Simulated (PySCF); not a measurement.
Gas-phase reaction: Si + F2 + O = SiOF2

Energies from PySCF (xtb for GFN2), thermal terms from the rigid-rotor harmonic-oscillator model, ideal gas at 1 bar. † marks an energy on the PBE0/def2-TZVP geometry and frequencies; other levels use their own. MP2 and CCSD(T) freeze the core. 6-31G* has spherical d functions here. Open shells (unrestricted): Si (multiplicity 3, electronic degeneracy 9), O (multiplicity 3, electronic degeneracy 9); the rest are closed-shell singlets. GFN2 has no spin-polarisation term. Spin-orbit splitting is ignored; it lowers the true energy and changes the entropy of Si, O. B3LYP is the form with VWN-RPA correlation. SiOF2: computed as isolated molecules; such fragments, hydroxides, amides, oligomers or adducts are transient or little studied in the gas. MP2 isn't extrapolated to the basis-set limit; its ΔH°(298 K) is -1524.1 kJ in def2-SVP and -1653.3 kJ in def2-TZVPP. CCSD(T) isn't extrapolated to the basis-set limit; its ΔH°(298 K) is -1427.8 kJ in def2-SVP and -1553.9 kJ in def2-TZVPP. The harmonic model lacks anharmonicity and excited electronic states, which grow with temperature; levels with a mode under 35 cm⁻¹ are left out.

| level | ΔE electronic, kJ | ΔH°(298 K), kJ | ΔS°(298 K), J/K | ΔG°(800 K), kJ |
|---|---|---|---|---|
| B3LYP/6-31G* | -1500 | -1489 | -255 | -1283 |
| CCSD(T)/def2-SVP† | -1439 | -1428 | -255 | -1221 |
| GFN2-xTB | -2008 | -1995 | -253 | -1789 |
| HF/6-31G* | -1247 | -1235 | -257 | -1027 |
| M06-2X/def2-TZVP† | -1628 | -1617 | -255 | -1410 |
| MP2/def2-SVP† | -1535 | -1524 | -255 | -1317 |
| PBE/def2-SVP | -1524 | -1514 | -253 | -1310 |
| PBE0/def2-SVP† | -1493 | -1482 | -255 | -1275 |
| PBE0/def2-TZVP | -1565 | -1555 | -255 | -1348 |
ΔH° is lowest at GFN2-xTB and highest at HF/6-31G*. No reference value is set beside these.
